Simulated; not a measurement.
Worked example: self-consistent single point of Mn3GaN (Pm-3m, 5 atoms in the cell) in the unnamed code.

Computed with PBEsol, default PAW files made with PBE (plane waves; the unnamed code).

```
CELL_PARAMETERS angstrom
      3.99523     0.00000     0.00000
      0.00000     3.99523     0.00000
      0.00000     0.00000     3.99523
ATOMIC_POSITIONS crystal
  Mn 0.50000 0.50000 0.00000
  Mn 0.00000 0.50000 0.50000
  Mn 0.50000 0.00000 0.50000
  Ga 0.00000 0.00000 0.00000
  N  0.50000 0.50000 0.50000
```
Moments meant for the start (each program seeds them in its own way; μB, in the order of the atoms Mn Mn Mn Ga N): 4.0 4.0 4.0 0.0 0.0.

Reference input (self-consistent single point, DFT, PBEsol, plane waves, default PAW files made with PBE): kpoints.mp_grid.grid = 7 7 7; hamiltonian.xc = pbesol; hamiltonian.pseudopotentials = {kind: paw} (the program's default PAW files); magnetization.spin_polarized = true; scf.occupations.method = gaussian; scf.occupations.width = 0.0037 Ry. This run's input differs from it in these lines:

Input for the unnamed code:
```diff
@@ -12,3 +12,3 @@
 kpoints:
-  mp_grid: { grid: [7, 7, 7] }
+  mp_grid: { grid: [5, 5, 5] }
 hamiltonian:
```

The program printed (abridged):

```
SCF iter   1: F=—  HF=-15726.722770 eV  |F-HF|=—  |Δ(HF+E_count)|=         —  Δρ=6.07e-2 (↑6.07e-2 ↓5.75e-2)  dr2=2.44e-1  dr2_m=1.81e0  M=8.913 μB ∫|m|=9.432 μB  β_m=0.30  ethr=3.88e-4  ⟨swp⟩=1.6  Hψ=4003  notcnv=0
Mixer restart at iter 1: flushing history
all-band conjugate gradients solve this SCF's bands
preconditioner: auto → Resta (q_TF=auto, 2.723 Å⁻¹)
   [... lines left out ...]
SCF iter  10: F=—  HF=-15728.707958 eV  |F-HF|=—  |Δ(HF+E_count)|=   9.08e-8  Δρ=4.31e-6 (↑3.58e-6 ↓4.31e-6)  dr2=3.65e-8  dr2_m=7.24e-10  M=8.688 μB ∫|m|=9.311 μB  β_m=0.94  ethr=5.10e-10  ⟨swp⟩=2.1  Hψ=1144  notcnv=0  defer=82
SCF iter  11: F=-15728.707958 eV  HF=-15728.707958 eV  |F-HF|=2.41e-9  |Δ(HF+E_count)|=   6.68e-9  Δρ=1.08e-6 (↑1.08e-6 ↓1.02e-6)  dr2=3.07e-9  dr2_m=1.35e-10  M=8.688 μB ∫|m|=9.312 μB  ethr=5.80e-11  ⟨swp⟩=6.3  Hψ=3367  notcnv=0
SCF 1 converged in 11 iterations: F = -15728.707958 eV  dr2 = 3.07e-9
Crystal: 5 atoms, lattice volume = 63.771 Å³
Initial density: read from a saved state, or passed on in memory by an earlier SCF of this step, an earlier step, the calling program or the single point that …
Starting moments: Σ|m| = 12 μB on 3 of 5 sites; this step starts from the density that it was given
Initial wavefunctions: those read from a saved state, or passed on in memory by an earlier step or the calling program
iter 1 solved again at ethr=4.87e-12 eV; its pass at ethr=1.59e-6 eV (dr2=3.07e-9 eV) is discarded
SCF iter   1: F=—  HF=-15728.707958 eV  |F-HF|=—  |Δ(HF+E_count)|=         —  Δρ=1.08e-6 (↑1.08e-6 ↓1.02e-6)  dr2=3.07e-9  dr2_m=1.35e-10  M=8.688 μB ∫|m|=9.312 μB  ethr=4.87e-12  ⟨swp⟩=1.0  Hψ=3831  notcnv=0
   [... lines left out ...]
preconditioner: auto → Resta (q_TF=auto, 2.723 Å⁻¹)
spin=Collinear: Resta preconditioning applied to the charge; magnetization (m = ρ↑ − ρ↓) channel mixes plain (no charge-response kernel on spin).
preconditioner: auto → Kerker (q_TF=auto, 2.723 Å⁻¹)
spin=Collinear: Kerker preconditioning applied to the charge; magnetization (m = ρ↑ − ρ↓) channel mixes plain (no charge-response kernel on spin).
WARN: an SCF from ferrimagnetic starting moments (-4.00, 4.00, 4.00, 0.00, 0.00 Bohr magnetons, atom by atom) was not made, by what the run has read of turns …
Absolute magnetization: 9.3005 μB (∫|ρ↑−ρ↓|, with the PAW one-centre terms)
Free energy (F): -15728.707958 eV
Fermi energy:    14.360298 eV
   [... lines left out ...]
  atom   1  Mn    -0.00000000    -0.00000000     0.00000000
   [... zero for the other atoms too ...]
--- Stress (GPa, compression-positive) ---
      -15.887820       0.000000       0.000000
        0.000000     -15.887820       0.000000
        0.000000       0.000000     -15.887820
  P = ⅓ Tr σ = -15.8878 GPa (-158.878 kbar)
  The stress holds the Pulay correction. Without it, at fixed plane waves, as pw.x and ABINIT print it: P = -16.0752 GPa
```

The run converged in 17 iterations. Against the reference run the free energy drops by 4.5 meV/atom, the pressure goes from -16.82 to -15.89 GPa and the size of the net moment goes from 1.70 to 1.74 μB/atom.

The starting cell comes from a database of computed structures (which also holds hypothetical and non-ambient phases and stackings), without a prior relaxation at this level. The magnetic order is the one reached from the typed start; others were not searched systematically. The program warned that, by what it read of turns of the moments, another magnetic order lies lower. With a pressure of about -16 GPa the cell is away from its equilibrium volume at this level. The unnamed code's pressure includes its estimate of the finite-basis (Pulay) stress.

Cost on one core of a shared machine: roughly 30 s.
